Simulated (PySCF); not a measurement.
Gas-phase reaction: Si + 2 SF + 5 H ⇌ SiHF₂ + 2 H₂S

Computed with PySCF and rigid-rotor harmonic-oscillator thermochemistry at 1 bar. † marks an energy on the PBE0/def2-TZVP geometry and frequencies. MP2 and CCSD(T) freeze the core. Open shells (unrestricted): Si (multiplicity 3), SF (multiplicity 2), H (multiplicity 2), SiHF₂ (multiplicity 2); the rest are closed-shell singlets. Spin-orbit splitting is ignored; it lowers the true energy and changes the entropy of Si, SF. SiHF₂: computed as isolated molecules; such fragments, hydroxides, amides, oligomers or adducts are transient or little studied in the gas. MP2 isn't extrapolated to the basis-set limit. CCSD(T) isn't extrapolated to the basis-set limit.

MP2/def2-TZVPP† gives ΔH°(298 K) = -2152 kJ.

Problem. What do CCSD(T)/def2-SVP†, PBE0/def2-SVP†, HF/def2-TZVP† give?

Solution. CCSD(T)/def2-SVP†: -2069 kJ; PBE0/def2-SVP†: -2099 kJ; HF/def2-TZVP†: -1782 kJ. For scale, ΔH°(298 K) is -2152 kJ at this level, -2157 kJ at ωB97M-V/def2-TZVP†, and runs from -2303 to -1725 kJ over the 20 levels computed.
